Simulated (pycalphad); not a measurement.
CALPHAD calculation (pycalphad, COST 507 light-alloy database (1999)), 1 atm. The data set is of 1999 and partly superseded. Amounts are mole fractions of atoms.

Task: Give the equilibrium state of Mg-0.84Cu-2.07Zn (at.%) at 410 K.

Result: hcp, fraction 0.961, with <0.01 Cu, 0.32 Zn at.%; LAVES_C15, fraction 0.037, with 21.8 Cu, 44.9 Zn at.%; LAVES_C36, fraction 0.002, with 16.9 Cu, 49.8 Zn at.%.

Task: Give the equilibrium state of Mg-0.84Cu-2.07Zn (at.%) at 670 K.

Result: hcp, fraction 0.970, with 0.01 Cu, 0.95 Zn at.%; LAVES_C15, fraction 0.030, with 27.9 Cu, 38.5 Zn at.%.

Database names, with the compositions (at.%) that they take in these runs: LAVES_C15: Zn 37-45 Mg 33 Cu 22-29; LAVES_C36: Zn 50 Mg 33 Cu 17.
